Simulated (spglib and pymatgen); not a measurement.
AgIO₃ in Pca2₁

Space group Pca2₁ (No. 29); a = 15.254 Å, b = 7.239 Å, c = 5.669 Å, α = β = γ = 90.00°

```csv
atom,site,symmetry,x,y,z
Ag,4a,1,0.2954,0.6003,0.0067
Ag,4a,1,0.2082,0.1252,0.4973
I,4a,1,0.5879,0.1357,0.0950
I,4a,1,0.0868,0.3598,0.0232
O,4a,1,0.1943,0.3676,0.1703
O,4a,1,0.7068,0.1404,0.1193
O,4a,1,0.0706,0.0548,0.3004
O,4a,1,0.3870,0.1682,0.3256
O,4a,1,0.3959,0.5528,0.3220
O,4a,1,0.0684,0.6746,0.3038
```

Task: How many optical modes are there at Γ, of which symmetry, and which show in IR and Raman spectra?

Result: Point group mm2, 40 atoms in the primitive cell, 120 modes. Γ = 30A1 + 30A2 + 30B1 + 30B2. Acoustic: A1 + B1 + B2. IR active: 29A1 + 29B1 + 29B2. Raman active: 29A1 + 30A2 + 29B1 + 29B2. Silent: none. (Labels as in phonopy's character tables, standard setting.)

The structure is the DFT-relaxed one (GGA, GGA+U or r2SCAN) of Materials Project entry mp-27384. (spglib and pymatgen; tolerance 0.01 Å.)
